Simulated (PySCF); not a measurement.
Constitutional and geometric isomers with formula C3H4O2. All species are isolated molecules in the gas phase. One relaxed conformer stands for each flexible species; it need not be the lowest. Strings in code marks are SMILES.

The S1–T1 gap (TDA) from two functionals at the same geometries (B3LYP-D3(BJ)/def2-TZVP), both in PySCF: PBE-D3(BJ)/def2-TZVP and B3LYP-D3(BJ)/def2-TZVP. B3LYP has the VWN-RPA correlation part, as in Gaussian. Excitations are Tamm–Dancoff values on a coarser integration grid. The basis has no diffuse functions, so Rydberg states are missing or too high.

```csv
species,PBE-D3(BJ)/def2-TZVP (eV),B3LYP-D3(BJ)/def2-TZVP (eV)
`C1=COCO1`,1.87,2.24
"`C1(O)(O)C=C1` (H–O–C–O torsion -53°, O–C–O–H torsion -53°)",0.55,0.87
`OCC1=CO1`,0.83,0.79
"`O=C/C=C/O` (O–C–C–C torsion 0°, C–C–O–H torsion 0°)",0.42,0.47
"`O=C/C=C\O` (O–C–C–C torsion 0°, C–C–O–H torsion 0°)",0.46,0.78
`O=C=CCO`,0.38,0.37
```

Over these rows, drawn at random from the members with no instability flagged (it was tested for open shells, ions and some series alone), PBE minus B3LYP-D3(BJ): mean -0.17 eV, from -0.37 eV to +0.04 eV.
